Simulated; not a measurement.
## A self-consistent single point of GaP (F-43m, 2 atoms in the cell) with the unnamed code

Computed with PBE, PAW files (plane waves; the unnamed code).

This input was run:

Input for the unnamed code:
```yaml
crystal:
  lattice:
    - [0.00000000, 2.77978100, 2.77978100]
    - [2.77978100, 0.00000000, 2.77978100]
    - [2.77978100, 2.77978100, 0.00000000]
  atoms:
    - { symbol: Ga, position_ang: [0.00000000, 0.00000000, 0.00000000] }
    - { symbol: P, position_ang: [1.38989050, 1.38989050, 1.38989050] }
kpoints:
  mp_grid:
    grid: [5, 5, 5]
hamiltonian:
  xc: pbe
  pseudopotentials:
    paw: { folder: ./paw }
    kind: paw
scf:
  occupations:
    method: fixed
output:
  forces: true
  eigenvalues: true
  stress: true
```

Output (repeated stretches shortened):

```
WARN basis.ecutwfc = 420 eV, the default
WARN dft: RAYON_NUM_THREADS=1 ignored (pool sized by the plan → 1); use --threads N
Pseudopotentials: kind: paw
Pseudopotential: Ga, paw, valence charge 13
Pseudopotential: P, paw, valence charge 5
Crystal: 2 atoms, lattice volume = 42.960 Å³
Basis set: ecut = 420 eV, 869 PW (Γ), exchange–correlation on 54×54×54 points (8 copies of the dense FFT grid, shifted against one another)
Bands: 13, of which v1, the nominal top of the filled ones, is band 9 counted from 1 (8 counted from 0)
Symmetry: 24 space group operations
Space group: F-43m (ITA 216), of the structure as read, at distance tolerance 3.5e-5 Å
k-points: 10 of 125 (time reversal used)
Initial density: superposition of atomic densities (chi_scale 0.1, normalization cell, long waves kept (reshape's long-wave potential 0.00 eV rms))
Initial wavefunctions: pseudopotential atomic-orbital guess
Eigensolver: davidson
Functional: x = pbe(κ = 0.804, μ = 0.2195149727645171), c = pbe(β = 0.06672455060314922)
SCF iter   1: F=—  HF=-4539.652774 eV  |F-HF|=—  |Δ(HF+E_count)|=         —  Δρ=4.49e-2  dr2=6.93e-1  ethr=3.10e-3  ⟨swp⟩=5.0  Hψ=704  notcnv=0  defer=15
all-band conjugate gradients solve this SCF's bands
preconditioner: auto → none
SCF iter   2: F=—  HF=-4539.520100 eV  |F-HF|=—  |Δ(HF+E_count)|=   1.33e-1  Δρ=2.12e-2  dr2=1.06e-1  ethr=3.10e-3  ⟨swp⟩=2.0  Hψ=246  notcnv=0  defer=17
SCF iter   3: F=—  HF=-4539.516581 eV  |F-HF|=—  |Δ(HF+E_count)|=   3.52e-3  Δρ=5.70e-3  dr2=1.41e-2  ethr=5.88e-4  ⟨swp⟩=3.0  Hψ=246  notcnv=0  defer=15
SCF iter   4: F=—  HF=-4539.512931 eV  |F-HF|=—  |Δ(HF+E_count)|=   3.65e-3  Δρ=2.05e-3  dr2=7.39e-4  ethr=7.82e-5  ⟨swp⟩=2.3  Hψ=250  notcnv=0  defer=17
SCF iter   5: F=—  HF=-4539.512547 eV  |F-HF|=—  |Δ(HF+E_count)|=   3.84e-4  Δρ=4.27e-4  dr2=3.31e-5  ethr=4.10e-6  ⟨swp⟩=2.0  Hψ=244  notcnv=0  defer=17
SCF iter   6: F=—  HF=-4539.512564 eV  |F-HF|=—  |Δ(HF+E_count)|=   1.69e-5  Δρ=4.08e-5  dr2=3.28e-7  ethr=1.84e-7  ⟨swp⟩=2.6  Hψ=207  notcnv=0  defer=9
SCF iter   7: F=-4539.512564 eV  HF=-4539.512564 eV  |F-HF|=2.14e-8  |Δ(HF+E_count)|=   1.91e-7  Δρ=5.48e-6  dr2=1.06e-8  ethr=5.56e-10  ⟨swp⟩=7.9  Hψ=827  notcnv=0
SCF 1 converged in 7 iterations: F = -4539.512564 eV  dr2 = 1.06e-8
SCF converged after 7 iterations
Free energy (F): -4539.512564 eV
Harris-Foulkes:  -4539.512564 eV  (|F-HF|=2.14e-8)
Internal energy: -4539.512564 eV  (E = F + TS)
E sigma→0 (E₀):  -4539.512564 eV
Fermi energy:    6.363424 eV
--- Per-component energies (eV) ---
  E_band       = -69.036905
  E_kinetic    = 179.171020
  E_local      = -1715.406712  (includes V_loc(G=0)·N_el)
  E_nonlocal   = -60.246826
  E_hartree    = 1029.751948
  E_xc         = -135.484456
  E_vxc        = -116.028903  (∫ρ·V_xc dr)
  E_paw        = -2550.402567  (= ΣΔE_a)
  E_vpaw       = -416.026173  (= ΣTr[D̂ρ^β])
  E_aug_tail   = -0.000201  (compensation charges beyond the density's cutoff)
  E_ewald      = -1286.894771
  E_smearing   = -0.000000  (= −TS)
  E_closure    = 0.000000  (closes the sum)
  Σ components = -4539.512564   (vs F -4539.512564, Δ=0.00e0)
--- Forces (eV/Å), atoms counted from 1 ---
  atom   1  Ga    -0.00000000     0.00000000    -0.00000000
  atom   2  P     -0.00000000     0.00000000     0.00000000
  max |Σ_I F_I| component: 3.15e-16 eV/Å
--- Stress (GPa, compression-positive) ---
       -2.005245      -0.000000      -0.000000
        0.000000      -2.005245       0.000000
       -0.000000       0.000000      -2.005245
  P = ⅓ Tr σ = -2.0052 GPa (-20.052 kbar)
  The stress holds the Pulay correction. Without it, at fixed plane waves, as pw.x and ABINIT print it: P = -2.0313 GPa
--- Band table (eV; the first three rows and the last of 10) ---
  k-point 0: bands = ["-8.1014", "-8.1014", "-8.1014", "-8.0196", "-8.0196", "-5.6998", "6.3634", "6.3634", "6.3634", "7.7041", "10.2474", "10.2474", "10.2474"]
  k-point 1: bands = ["-8.1249", "-8.0927", "-8.0927", "-8.0192", "-8.0192", "-5.2311", "3.4385", "5.9145", "5.9145", "8.4438", "10.9000", "10.9000", "11.6508"]
  k-point 2: bands = ["-8.1594", "-8.0822", "-8.0822", "-8.0147", "-8.0147", "-4.1169", "0.5754", "5.3999", "5.3999", "7.9316", "11.1175", "11.1175", "14.3079"]
  k-point 9: bands = ["-8.1778", "-8.0707", "-8.0564", "-8.0312", "-8.0113", "-3.2543", "0.3524", "2.9979", "3.8921", "10.2961", "10.7744", "11.6839", "14.6207"]
```

The run converged in 7 iterations.

The starting cell comes from a database of computed structures (which also holds hypothetical and non-ambient phases and stackings), without a prior relaxation at this level. Its lattice was rescaled by a random factor within 2.5 % of one. The unnamed code's pressure includes its estimate of the finite-basis (Pulay) stress.
